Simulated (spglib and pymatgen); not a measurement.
# Y7Te2 structure problem

Y7Te2: orthorhombic, a = 23.2154 Å, b = 3.9665 Å, c = 12.1672 Å, α = 90.00°, β = 90.00°, γ = 90.00°.

Compute d for (-2 -1 3) and (1 -2 1) and their interplanar angle.

d(-2 -1 3) = 2.755 Å, d(1 -2 1) = 1.951 Å, angle between normals 39.5°; both lie in the zone [111].

Give the spacings of the planes (130) and (331) and the angle between them.

d(130) = 1.320 Å, d(331) = 1.296 Å, angle between normals 8.9°; both lie in the zone [3 -1 -6].

Compute d for (-1 0 1) and (-1 2 0) and their interplanar angle.

d(-1 0 1) = 10.777 Å, d(-1 2 0) = 1.976 Å, angle between normals 87.7°; both lie in the zone [-2 -1 -2].

Structure: Materials Project mp-642301, relaxed with DFT. Analysis: spglib and pymatgen, 0.01 Å.
